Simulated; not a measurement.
# The gap of SrTlBrF2 (perovskite-derived) (P4/mmm): a ladder of methods and an error budget, part 2 of 2

Aim: a best estimate of the quasiparticle gap of SrTlBrF2 (perovskite-derived) (P4/mmm), with each correction and its cost laid out.

Density functionals, hybrids, G0W0, plane waves, PAW. Known limits of the many-body steps: not at the basis limit; no spin-orbit coupling; coarse k mesh.

So far. Step 4 (PBE+SOC): The gap stands −0.40 eV against PBE. Step 5 (r2SCAN): The gap stands +0.44 eV against PBE.

## 6. HSE06

HSE06 mixes in a quarter of exact exchange at short range. Exchange couples all pairs of k points, which makes a full band path dear, so levels are read on the mesh and at chosen points.

This step: DFT, HSE06, plane waves, PAW.

The input, input.yaml:

```yaml
crystal:
  lattice:
    - [4.7637587583, 0.0, 0.0]
    - [0.0, 4.7637587583, 0.0]
    - [0.0, 0.0, 6.2503945556]
  atoms:
    - { symbol: Tl, position: [0.0, 0.0, 0.0] }
    - { symbol: Sr, position: [0.5, 0.5, 0.5] }
    - { symbol: F, position: [0.0, 0.5, 0.5] }
    - { symbol: Br, position: [0.5, 0.5, 0.0] }
    - { symbol: F, position: [0.5, 0.0, 0.5] }
kpoints:
  mp_grid: { grid: [4, 4, 2] }
  band_path:
    path:
      - [0.0, 0.0, 0.0]
      - [0.0, 0.5, 0.0]
      - [0.5, 0.5, 0.0]
      - [0.0, 0.0, 0.5]
      - [0.0, 0.5, 0.5]
      - [0.5, 0.5, 0.5]
    npoints: 1
hamiltonian:
  xc: hse06
scf:
  occupations: { method: fixed }
  n_extra_bands: 5
output:
  eigenvalues: true
  write_density: true
  write_potential: true
  elf: true
  volumetric_format: npy
```

Command:

```sh
> dft run input.yaml --threads 4 --pin off --max-ram 17510MiB --backend cpu --events-out ev --progress --plain --runs-dir out
```

Numbers of over 12 decimals in the logs are rounded to 6 here.

Log:

```text
[...]
davidson cushion auto → on  (no smearing: the cushion is to keep the highest requested band from converging to the state above it; pin scf.eigensolver.cushion to override)
Crystal: 5 atoms, lattice volume = 141.843 Å³
Basis set: ecut = 420 eV, 2789 PW (Γ)
Bands: 27, of which v1, the nominal top of the filled ones, is band 22 counted from 1 (21 counted from 0)
Symmetry: 16 space group operations
[...]
k-points: 12 of 32
[...]
Fermi energy:    1.601535 eV
[...]
--- Band table (eV; the first three rows and the last of 12) ---
  k-point 0: bands = [... 18 lower, -0.1823, 0.0358, 0.0358, 0.2651, 7.3047, 8.7972, 9.0938, 9.0938, ... 1 higher]
  k-point 1: bands = [... 18 lower, -0.1743, -0.1743, -0.0590, -0.0590, 6.3856, 9.0006, 9.0006, 10.0873, ... 1 higher]
  k-point 2: bands = [... 18 lower, -0.2096, 0.1923, 0.2478, 0.8106, 6.9565, 7.0171, 8.0752, 9.3023, ... 1 higher]
  k-point 11: bands = [... 18 lower, -0.3629, -0.1160, -0.1160, 0.0122, 7.2351, 8.5971, 8.5971, 10.0901, ... 1 higher]
[key lines of the parts left out:]
Free energy (F): -19402.874329 eV
```

It took 27 s on 4 threads of Arm Neoverse V2, shared host; peak memory 2.1 GiB; 93 s of CPU time.

This step gave:

| Property | Result |
| --- | --- |
| gap | 4.129 eV |
| valence top at | X |
| conduction bottom at | X |
| least direct gap | 4.129 eV |

The gap stands +0.86 eV against PBE.

## 7. G0W0, 4×4×2 mesh, 107 empty bands, screening to 48 eV

G0W0 replaces the xc potential by the self-energy, built once from these orbitals. Only a window of levels is corrected, while the sums run over the empty bands that the input names.

This step: G0W0 on PBE, plane waves, PAW.

The input, input.yaml:

```yaml
crystal:
  lattice:
    - [4.7637587583, 0.0, 0.0]
    - [0.0, 4.7637587583, 0.0]
    - [0.0, 0.0, 6.2503945556]
  atoms:
    - { symbol: Tl, position: [0.0, 0.0, 0.0] }
    - { symbol: Sr, position: [0.5, 0.5, 0.5] }
    - { symbol: F, position: [0.0, 0.5, 0.5] }
    - { symbol: Br, position: [0.5, 0.5, 0.0] }
    - { symbol: F, position: [0.5, 0.0, 0.5] }
kpoints:
  mp_grid: { grid: [4, 4, 2] }
hamiltonian:
  xc: pbe
scf:
  occupations: { method: fixed }
gw:
  n_empty_bands: 107
  ecut_chi: 48
  qp_bands: [v2, c2]
  qp_kpoints: band_edges
  screening: { model: contour_deformation }
```

Log:

```text
[...]
Crystal: 5 atoms, lattice volume = 141.843 Å³
Basis set: ecut = 420 eV, 2789 PW (Γ)
Bands: 27, of which v1, the nominal top of the filled ones, is band 22 counted from 1 (21 counted from 0)
Symmetry: 16 space group operations
[...]
k-points: 12 of 32
[...]
9    21      1.4179   -30.7031     5.9585   -22.8881  0.7373    -0.5405    -0.4386  root ?
[...]
11    21      1.1734   -27.7069     5.1686   -20.8882  0.7428    -0.5528    -0.4766  root
    11    22      1.5357   -31.0679     5.9779   -23.2460  0.7381    -0.4063    -0.3082  root
    11    23      6.8917    -6.6268    -2.8698   -10.5367  0.8129     7.9523     7.9318  root
    11    24      8.2013    -8.6030    -3.1595   -12.9136  0.7883     9.3865     9.3525  root
[key lines of the parts left out:]
SCF converged after 6 iterations
Free energy (F): -19395.250304 eV
Fermi energy:    2.218540 eV
```

Run time: 14 s. Hardware: 4 threads; peak memory 0.56 GiB; 51 s of CPU time.

This step gave:

* bands summed: 129
* RPA ε∞ on this mesh (eigenvalues): 2.470, 3.283, 3.283
* plane waves in the screening matrix: 107
* G0W0 gap on the mesh: 4.870 eV
* k of the valence top: 0, -0.5, 0
* k of the conduction bottom: 0, -0.5, 0
* starting gap on the mesh: 3.268 eV
* least direct G0W0 gap on the computed points: 4.870 eV

The gap on the mesh goes from 3.27 eV to 4.87 eV, a correction of +1.60 eV. Between the two edge states, bare exchange in place of the xc potential would open the gap by 6.28 eV, and correlation takes back 4.68 eV.

## 8. G0W0, 4×4×2 mesh, 423 empty bands, screening to 120 eV

Bands and screening cutoff are moved together, since each hides the error of the other.

Edit input.yaml of step 7 so:

```diff
@@ -18,4 +18,4 @@
 gw:
-  n_empty_bands: 107
-  ecut_chi: 48
+  n_empty_bands: 423
+  ecut_chi: 120.0
   qp_bands: [v2, c2]
```

Log:

```text
[...]
Crystal: 5 atoms, lattice volume = 141.843 Å³
Basis set: ecut = 420 eV, 2789 PW (Γ)
Bands: 27, of which v1, the nominal top of the filled ones, is band 22 counted from 1 (21 counted from 0)
Symmetry: 16 space group operations
[...]
k-points: 12 of 32
[...]
SCF iter   1: F=—  HF=-19395.251104 eV  |F-HF|=—  |Δ(HF+E_count)|=         —  Δρ=1.50e-3  dr2=5.64e-3  ethr=1.77e-3  ⟨swp⟩=5.0  Hψ=1499  notcnv=0  defer=26
[...]
SCF iter   6: F=-19395.250304 eV  HF=-19395.250304 eV  |F-HF|=9.55e-8  |Δ(HF+E_count)|=   1.63e-6  Δρ=6.57e-6  dr2=9.14e-8  ethr=2.27e-10  ⟨swp⟩=9.8  Hψ=1725  notcnv=0
SCF 1 converged in 6 iterations: F = -19395.250304 eV  dr2 = 9.14e-8
[...]
G₀W₀ screening: q 1/12
[... further progress lines ...]
SCF converged after 6 iterations
Free energy (F): -19395.250304 eV
[...]
Internal energy: -19395.250304 eV  (E = F + TS)
E sigma→0 (E₀):  -19395.250304 eV
Fermi energy:    2.218540 eV
[...]
--- Band table (eV; the first three rows and the last of 12) ---
  k-point 0: bands = [... 18 lower, 1.1921, 1.3381, 1.3381, 1.3690, 6.9539, 8.3525, 8.6358, 8.6358, ... 1 higher]
  k-point 1: bands = [... 18 lower, 1.1368, 1.1368, 1.3359, 1.3359, 6.0806, 8.5508, 8.5508, 9.8021, ... 1 higher]
  k-point 2: bands = [... 18 lower, 1.1711, 1.3235, 1.3310, 1.5174, 6.6316, 6.7111, 7.7037, 8.8384, ... 1 higher]
  k-point 11: bands = [... 18 lower, 0.5886, 1.1734, 1.1734, 1.5357, 6.8917, 8.2013, 8.2013, 9.7523, ... 1 higher]
[...]
bands read: the sum over 445 bands ends inside a degenerate multiplet in 3 slots, whose members it reads at an even weight; the widest, k=0: bands 445 to 446 (counted from 1) at 1/2 each
[...]
valence top: of the k-points left out ik 3 came nearest to being solved in a further pass, in band 22 (counted from 1, as in the quasiparticle table): it holds the edge there only if its correction is more favourable than any solved in that band by at least 0.630 eV; those differ by 0.366 eV
    conduction bottom: of the k-points left out ik 3 came nearest to being solved in a further pass, in band 23 (counted from 1, as in the quasiparticle table): it holds the edge there only if its correction is more favourable than any solved in that band by at least 0.620 eV; those differ by 0.282 eV
[...]
0    21      1.3381   -31.2518     5.9302   -23.6360  0.7363    -0.4207    -0.3475  root
     0    22      1.3690   -25.3139     4.2512   -19.5091  0.7463    -0.2439    -0.1846  root
     0    23      6.9539    -6.7958    -3.1784   -10.7965  0.8078     7.7887     7.7761  root
     0    24      8.3525    -5.2873    -3.6113    -9.6234  0.8334     9.0851     9.0774  root
     1    21      1.3359   -31.2826     5.9711   -23.6221  0.7352    -0.4276    -0.3534  root
     1    22      1.3359   -31.2826     5.9711   -23.6221  0.7352    -0.4276    -0.3534  root
     1    23      6.0806    -5.4524    -3.0742    -9.1689  0.8267     6.7289     6.7229  root
     1    24      8.5508    -7.2377    -3.7477   -11.8056  0.7839     9.3888     9.3709  root
     4    21      1.3530   -27.3127     4.6500   -21.0851  0.7476    -0.2840    -0.2245  root
     4    22      2.2185   -19.2352     1.4209   -16.4912  0.7860     0.8660     0.8954  root
     4    23      5.4860    -5.8729    -2.9981    -9.4119  0.8295     6.0305     6.0269  root
     4    24      6.3808    -6.3111    -3.0063   -10.0669  0.8182     7.1390     7.1303  root
     5    21      1.2854   -31.3428     5.8540   -23.7884  0.7397    -0.4881    -0.4151  root
     5    22      2.2075   -19.2289     1.4619   -16.4433  0.7852     0.8541     0.8838  root
     5    23      5.7498    -6.7453    -2.9165   -10.2532  0.8237     6.3457     6.3413  root
     5    24      6.0960    -5.6333    -2.9830    -9.2833  0.8240     6.7696     6.7630  root
     6    21      1.3652   -30.5092     6.0864   -22.7188  0.7264    -0.4215    -0.3389  root
     6    22      1.7679   -19.3623     1.8336   -16.1675  0.7770     0.3713     0.4067  root
     6    23      6.3212    -6.3943    -3.1288   -10.1692  0.8224     6.9731     6.9674  root
     6    24      6.6081    -6.0828    -3.1218    -9.9732  0.8163     7.3864     7.3766  root
     7    21      1.3589   -30.5924     6.1178   -22.7667  0.7261    -0.4323    -0.3490  root
     7    22      1.7380   -19.2829     1.8701   -16.0505  0.7760     0.3397     0.3757  root
     7    23      6.2681    -5.8073    -3.0252    -9.5208  0.8221     6.9636     6.9564  root
     7    24      6.4635    -6.6009    -3.1286   -10.4024  0.8196     7.1428     7.1364  root
[...]
10    21      1.0508   -19.6004     2.5313   -15.5714  0.7662    -0.4978    -0.4468  root
    10    22      1.5361   -31.0706     6.1434   -23.2470  0.7271    -0.2217    -0.1441  root
    10    23      6.8574    -4.9531    -3.3313    -9.0454  0.8166     7.6289     7.6185  root
    10    24      8.0286    -8.0918    -3.4949   -12.3235  0.7912     8.7773     8.7654  root
    11    21      1.1734   -27.7069     5.2122   -20.8882  0.7318    -0.5045    -0.4331  root
    11    22      1.5357   -31.0679     6.1420   -23.2460  0.7271    -0.2216    -0.1441  root
    11    23      6.8917    -6.6268    -3.0870   -10.5367  0.8105     7.7268     7.7146  root
    11    24      8.2013    -8.6030    -3.5218   -12.9136  0.7852     9.0047     8.9901  root
```

Run time: 1.9 min. Hardware: 4 threads; peak memory 1.7 GiB; 7.4 min of CPU time.

Numbers from this step:

```
bands summed                                 : 445
RPA ε∞ on this mesh (eigenvalues)            : 2.468, 3.273, 3.273
plane waves in the screening matrix          : 407
q-points in the mesh                         : 32
G0W0 gap on the mesh                         : 5.132 eV
k of the valence top                         : 0, -0.5, 0
k of the conduction bottom                   : 0, -0.5, 0
starting gap on the mesh                     : 3.268 eV
Z at the valence top                         : 0.7860
Z at the conduction bottom                   : 0.8295
least direct G0W0 gap on the computed points : 5.132 eV
```

Against the run with 4×4×2 mesh, 107 empty bands, screening to 48 eV, the gap moves by +0.26 eV.

Limits: finite bands, cutoff and mesh; no spin-orbit coupling; coarse k mesh. v1 is the top filled band, c1 the lowest empty one. Levels before and after the correction, in eV, zero at the valence-band top of each column:

|  | conduction bottom | valence top |
| --- | --- | --- |
| Kohn-Sham | 3.27 | 0.00 |
| G0W0 | 5.13 | 0.00 |

|  | level | occupation | energy (eV) |
| --- | --- | --- | --- |
| Kohn-Sham | (0 -0.5 0) v2 | 2 | -0.866 |
| Kohn-Sham | (0 -0.5 0) v1 | 2 | 0.000 |
| Kohn-Sham | (0 -0.5 0) c1 | 0 | 3.268 |
| Kohn-Sham | (0 -0.5 0) c2 | 0 | 4.162 |
| G0W0 | (0 -0.5 0) v2 | 2 | -1.120 |
| G0W0 | (0 -0.5 0) v1 | 2 | 0.000 |
| G0W0 | (0 -0.5 0) c1 | 0 | 5.132 |
| G0W0 | (0 -0.5 0) c2 | 0 | 6.235 |

The parts of the quasiparticle energy at the two band edges (eV; QP = start + Σx + Σc − Vxc):

| run | edge | start | Σx | Σc | Vxc | Z | QP |
| --- | --- | --- | --- | --- | --- | --- | --- |
| 129 bands | valence top | 2.22 | -19.24 | 1.90 | -16.49 | 0.79 | 1.38 |
| 129 bands | conduction bottom | 5.49 | -5.87 | -2.78 | -9.41 | 0.83 | 6.25 |
| 445 bands | valence top | 2.22 | -19.24 | 1.42 | -16.49 | 0.79 | 0.90 |
| 445 bands | conduction bottom | 5.49 | -5.87 | -3.00 | -9.41 | 0.83 | 6.03 |

## 9. The ladder

Times are wall times on 4 threads of Arm Neoverse V2, shared host, good to a factor of about two. G0W0 rows are gaps on the mesh, lowered by the amount that the mesh misses the start's edges, a rough step that assumes the same correction there.

| level | gap (eV) | least direct gap (eV) | time |
| --- | --- | --- | --- |
| PBE | 3.27 | 3.27 | 3.4 s |
| PBE+SOC | 2.87 | 2.87 | 16 s |
| r2SCAN | 3.71 | 3.71 | 5 s |
| HSE06 | 4.13 | 4.13 | 27 s |
| G0W0@PBE (107 empty bands) | 4.87 | - | 14 s |
| G0W0@PBE (423 empty bands) | 5.13 | - | 1.9 min |

## 10. Adding up the best estimate

| term | eV | running total (eV) |
| --- | --- | --- |
| G0W0 on the mesh, top rung | 5.132 | 5.132 |
| to the limit, by a line in one over the bands through the two top rungs | +0.107 | 5.238 |
| spin-orbit change, from PBE | −0.401 | 4.838 |

## 11. Summary of results

* PBE gap: 3.27 eV, direct
* HSE06: 4.13 eV
* G0W0, top rung on the mesh: 5.13 eV
* best estimate, G0W0@PBE with spin-orbit change: 4.84 eV
* GW settings of the top rung: 4×4×2 mesh, 423 empty bands, screening to 120 eV
* known limits: one-shot GW, static lattice; one k mesh, untested; coarse k mesh

What this shows: The best estimate for G0W0@PBE is 4.84 eV, direct on the mesh, against 2.87 eV at the start (both with spin-orbit coupling). The limit rests on the two highest rungs, unchecked by another pair. Among the functionals HSE06 comes nearest: −1.11 eV from the estimate without its spin-orbit term (5.24 eV). All runs took 3.3 min, 66 % of it in G0W0. The 4×4×2 mesh is coarse for this cell (its supercell is 13 Å along the shortest edge). The RPA ε∞ on it, from the PBE start, is 2.47 and 3.27; such meshes misread the long-range screening, most where the gap is narrow.

[Paths, hosts, dates, memory and timing lines, banners, echoed tables and standing remarks are left out of the program output.]

[Logs are printed without paths, hosts, clocks, repeated set-up lines and the standing remarks that a program may print on its own settings, such as how far it seeks lower states.]

[Runs of the session that timed out or met a known fault of the program may be left out.]

[Cells called generated may have been cut or substituted from an entry of the Crystallography Open Database or the Materials Project.]

[Hosts, paths, dates, database ids (printed as entryN), source tags and the programs' standing remarks are cut or masked in the printed files.]
